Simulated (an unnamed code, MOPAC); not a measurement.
Scan of CH₂, triplet: symmetric bend, bond length relaxed. Scanned: H-C-H angle. Other coordinates (C-H bond length) were minimised at PBE0/def2-TZVP. Each profile is relative to its own lowest point.

| a / ° | A | B | C |
|---|---|---|---|
| 170.69 | 0.9 | 7.9 | 10.9 |
| 163.67 | 0.5 | 6.3 | 8.9 |
| 155.26 | 0.0 | 3.9 | 5.8 |
| 146.64 | 0.1 | 1.5 | 2.7 |
| 138.49 | 1.2 | 0.0 | 0.6 |
| 130.01 | 3.8 | 0.0 | 0.0 |
| 123.31 | 7.2 | 1.4 | 1.2 |
| 117.98 | 10.8 | 3.6 | 3.3 |
| 108.16 | 20.1 | 10.4 | 10.3 |
| 101.81 | 28.0 | 17.0 | 17.3 |
| 90.02 | 47.3 | 34.5 | 36.0 |
| 84.50 | 58.6 | 45.2 | 47.5 |
| 76.72 | — | 63.1 | 66.9 |
| 69.99 | — | 81.7 | 86.8 |

Energies in mEh.

Problem. Assign the columns to these levels of theory: AM1, unrestricted, heats of formation (MOPAC); SC NEVPT2 on CASSCF(6,6)/def2-TZVP, frozen core (unnamed code); the unnamed code with UHF/def2-TZVP.

Solution. A is AM1; B is NEVPT2/def2-TZVP; C is UHF/def2-TZVP.

A dash means that the run gave no value there, or that the column was ended at a point which the program doubted or which failed a test of continuity chosen for this set; such a test can also cut sound points.

The scan ran from 180.0 to 60.0; beyond the range shown the relaxed coordinates jump or full CI changes its symmetry label.
